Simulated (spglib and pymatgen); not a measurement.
Simulated powder pattern, Cu Kα, λ = 1.54184 Å (kinematic, ideal powder, no thermal factors, no anomalous dispersion; the 14 strongest lines at most, above 1 %, up to 2θ = 90°):

| 2θ (°) | I/Imax (%) |
|---|---|
| 10.48 | 100 |
| 22.32 | 20 |
| 26.91 | 12 |
| 27.96 | 19 |
| 31.79 | 12 |
| 34.41 | 14 |
| 38.44 | 9.0 |
| 39.93 | 20 |
| 42.12 | 39 |
| 43.53 | 43 |
| 46.90 | 8.2 |
| 49.44 | 7.6 |
| 51.32 | 12 |
| 75.00 | 8.3 |

### Question
Which structure gives this pattern?
A) In(Mo3S4)2, R-3, hexagonal axes (No. 148), a = b = 9.3138 Å, c = 11.4098 Å, α = β = 90.00°, γ = 120.00°
B) In(MoSe)3, P6₃/m (No. 176), a = b = 9.7507 Å, c = 4.5161 Å, α = β = 90.00°, γ = 120.00°
C) Ag(Mo3Se4)2, R-3, hexagonal axes (No. 148), a = b = 9.8040 Å, c = 11.3804 Å, α = β = 90.00°, γ = 120.00°
D) In(Mo3Se4)2, R-3, hexagonal axes (No. 148), a = b = 9.6884 Å, c = 12.1617 Å, α = β = 90.00°, γ = 120.00°

### Answer
B, In(MoSe)3, P6₃/m (No. 176), a = b = 9.7507 Å, c = 4.5161 Å, α = β = 90.00°, γ = 120.00°

Other candidates: In(Mo3Se4)2, DFT-relaxed, Materials Project mp-20511; In(Mo3S4)2, DFT-relaxed, Materials Project mp-1104377; Ag(Mo3Se4)2, DFT-relaxed, Materials Project mp-1103642.

Structure: Materials Project mp-1104518, relaxed with DFT. (spglib and pymatgen; tolerance 0.01 Å.)
